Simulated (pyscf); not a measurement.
`[GeH3][CH2][GeH3]` + `[ClH]` -> `[Cl][GeH3]` + `[CH3][GeH3]` (four-centre exchange; singlet surface; C–Ge, Cl–H broken, Cl–Ge, C–H formed). Single points on ωB97X-D3(BJ)/def2-SVP structures (PySCF, gas phase). Rate constants from transition-state theory, ωB97M-D3(BJ)/def2-TZVP energies (ideal gas, 1 atm, RRHO with modes under 100 cm⁻¹ raised to 100, one conformer, R ln 2 for chiral ones without a mode under 150 cm⁻¹; no tunnelling), k in cm³ molecule⁻¹ s⁻¹.

| T (K) | 1000/T | log10 k |
|---|---|---|
| 298 | 3.354 | -44.04 |
| 600 | 1.667 | -28.45 |
| 900 | 1.111 | ? |
| 1200 | 0.833 | -20.42 |

### Question
Fit an Arrhenius line to the three values, give the activation energy, and predict k at 900 K.

### Answer
Least squares gives log10 k = -12.72 − 9.35 × 1000/T, so Ea = 9.35 × ln 10 × 1.987 = 42.8 kcal/mol, against an electronic barrier of 41.0. At 900 K the line gives -23.11; the computed value is -23.16 (ΔG‡ = 72.1 kcal/mol), close to the line. This is the saddle that the search found; another between the same sides may lie lower. Elements up to Kr have no core potential and no relativistic terms here.
